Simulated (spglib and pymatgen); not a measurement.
# Li$_{3}$Zn$_{2}$SbO$_{6}$: a form to analyse

Space group C2/m (No. 12); a = 5.3198 Å, b = 9.1707 Å, c = 5.2708 Å, α = γ = 90.00°, β = 110.29°

```json
[
 {"atom": "Li", "site": "4h", "symmetry": "2", "x": "0.5000", "y": "0.3299", "z": "0.5000"},
 {"atom": "Li", "site": "2d", "symmetry": "2/m", "x": "0.0000", "y": "0.5000", "z": "0.5000"},
 {"atom": "Zn", "site": "4g", "symmetry": "2", "x": "0.0000", "y": "0.3334", "z": "0.0000"},
 {"atom": "Sb", "site": "2a", "symmetry": "2/m", "x": "0.0000", "y": "0.0000", "z": "0.0000"},
 {"atom": "O", "site": "8j", "symmetry": "1", "x": "0.2356", "y": "0.1569", "z": "0.2356"},
 {"atom": "O", "site": "4i", "symmetry": "m", "x": "0.2647", "y": "0.5000", "z": "0.2285"}
]
```

Question: List the spots of the zero-order Laue zone for the beam along [101].

Answer: one of each Friedel pair, out to 0.80 1/Å (kinematic intensities, thin crystal, no double diffraction; above 0.5 % of the strongest):

```json
[
 {"hkl": "020", "g (1/Å)": "0.218", "d (Å)": "4.585", "I (%)": "4.7"},
 {"hkl": "1 1 -1", "g (1/Å)": "0.255", "d (Å)": "3.927", "I (%)": "3.9"},
 {"hkl": "1 -1 -1", "g (1/Å)": "0.255", "d (Å)": "3.927", "I (%)": "3.9"},
 {"hkl": "1 3 -1", "g (1/Å)": "0.400", "d (Å)": "2.500", "I (%)": "11"},
 {"hkl": "1 -3 -1", "g (1/Å)": "0.400", "d (Å)": "2.500", "I (%)": "11"},
 {"hkl": "2 0 -2", "g (1/Å)": "0.460", "d (Å)": "2.173", "I (%)": "100"},
 {"hkl": "2 2 -2", "g (1/Å)": "0.509", "d (Å)": "1.963", "I (%)": "1.2"},
 {"hkl": "2 -2 -2", "g (1/Å)": "0.509", "d (Å)": "1.963", "I (%)": "1.2"},
 {"hkl": "060", "g (1/Å)": "0.654", "d (Å)": "1.528", "I (%)": "51"},
 {"hkl": "3 1 -3", "g (1/Å)": "0.699", "d (Å)": "1.431", "I (%)": "0.9"},
 {"hkl": "3 -1 -3", "g (1/Å)": "0.699", "d (Å)": "1.431", "I (%)": "0.9"},
 {"hkl": "3 3 -3", "g (1/Å)": "0.764", "d (Å)": "1.309", "I (%)": "3.0"},
 {"hkl": "3 -3 -3", "g (1/Å)": "0.764", "d (Å)": "1.309", "I (%)": "3.0"},
 {"hkl": "1 7 -1", "g (1/Å)": "0.797", "d (Å)": "1.254", "I (%)": "1.1"},
 {"hkl": "1 -7 -1", "g (1/Å)": "0.797", "d (Å)": "1.254", "I (%)": "1.1"}
]
```

Coordinates from mp-557328 of the Materials Project (computed, not measured). (spglib and pymatgen; tolerance 0.01 Å.)
